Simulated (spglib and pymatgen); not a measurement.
## La$_{3}$Gd(ClO)$_{4}$ structure problem

The cell below is in an arbitrary setting: basis, origin, orientation and order of atoms are not standard.

```xyz
12
Lattice="-4.0959 0.0000 6.9507 0.0000 -8.1898 0.0000 4.0959 0.0000 0.0000" Properties=species:S:1:pos:R:3 pbc="T T T"
Cl    -1.9683    -6.4831     3.8162
Cl     0.0796    -4.4586     5.6192
Cl    -1.9683    -2.3882     3.7829
Cl     0.0796    -0.3178     5.6192
Gd     2.1276    -6.4831     0.0976
La     0.0796    -0.3277     2.4379
La     0.0796    -4.4488     2.4379
La    -1.9683    -2.3882     6.9427
O      2.1276    -4.4782     1.2062
O      2.1276    -0.2982     1.2062
O      0.0796    -6.4831     1.1840
O      0.0796    -2.3882     1.2257
```

Question: Find the space group, the conventional cell and the occupied Wyckoff positions.

Answer: Orthorhombic, point group mm2, Pearson symbol oP12; the primitive cell holds 12 atoms. Sites, in one of the equivalent choices of origin:

Space group Pmm2 (No. 25); a = 4.0959 Å, b = 8.1898 Å, c = 6.9507 Å, α = 90.00°, β = 90.00°, γ = 90.00°

| atom | site | symmetry | x | y | z |
|---|---|---|---|---|---|
| La | 1b | mm2 | 0.0000 | 0.5000 | 0.8223 |
| La | 2h | m.. | 0.5000 | 0.2484 | 0.1742 |
| Gd | 1a | mm2 | 0.0000 | 0.0000 | 0.8375 |
| Cl | 1a | mm2 | 0.0000 | 0.0000 | 0.3725 |
| Cl | 1b | mm2 | 0.0000 | 0.5000 | 0.3677 |
| Cl | 2h | m.. | 0.5000 | 0.2472 | 0.6319 |
| O | 1c | mm2 | 0.5000 | 0.0000 | 0.9938 |
| O | 1d | mm2 | 0.5000 | 0.5000 | 0.9998 |
| O | 2g | m.. | 0.0000 | 0.2448 | 0.9970 |

Coordinates from mp-1223064 of the Materials Project (computed, not measured). By spglib and pymatgen, symprec 0.01 Å.
